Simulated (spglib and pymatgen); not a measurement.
KNbCl6 structure problem

```yaml
crystal:
  lattice:
    - [7.33926, 0.00000, 0.00000]
    - [0.00000, 10.34925, 0.00000]
    - [-0.00423, 0.00000, 7.36501]
  atoms:
    - { symbol: K, position: [0.25563, 0.71898, 0.68459] }
    - { symbol: K, position: [0.74437, 0.21898, 0.31541] }
    - { symbol: Nb, position: [0.24744, 0.99516, 0.23728] }
    - { symbol: Nb, position: [0.75256, 0.49516, 0.76272] }
    - { symbol: Cl, position: [0.97877, 0.49763, 0.52332] }
    - { symbol: Cl, position: [0.02123, 0.99763, 0.47668] }
    - { symbol: Cl, position: [0.24811, 0.76420, 0.24732] }
    - { symbol: Cl, position: [0.75189, 0.26420, 0.75268] }
    - { symbol: Cl, position: [0.01786, 0.99518, 0.01308] }
    - { symbol: Cl, position: [0.98214, 0.49518, 0.98692] }
    - { symbol: Cl, position: [0.48066, 0.99535, 0.01606] }
    - { symbol: Cl, position: [0.51934, 0.49535, 0.98394] }
    - { symbol: Cl, position: [0.74753, 0.72554, 0.74897] }
    - { symbol: Cl, position: [0.25247, 0.22554, 0.25103] }
    - { symbol: Cl, position: [0.52417, 0.49242, 0.52233] }
    - { symbol: Cl, position: [0.47583, 0.99242, 0.47767] }
```

Task: Give the reciprocal lattice vectors (with 2π) and the volume of the Brillouin zone.

Result: rows in 1/Å:
```
0.8561  0.0000  0.0005
0.0000  0.6071  0.0000
0.0000  0.0000  0.8531
```

Zone volume 0.4434 Å⁻³.

Task: How many irreducible k-points remain of a Γ-centred 6×6×6 mesh, with time reversal?

Result: 80 of 216.

Coordinates from mp-675801 of the Materials Project (computed, not measured). By spglib and pymatgen, symprec 0.01 Å.
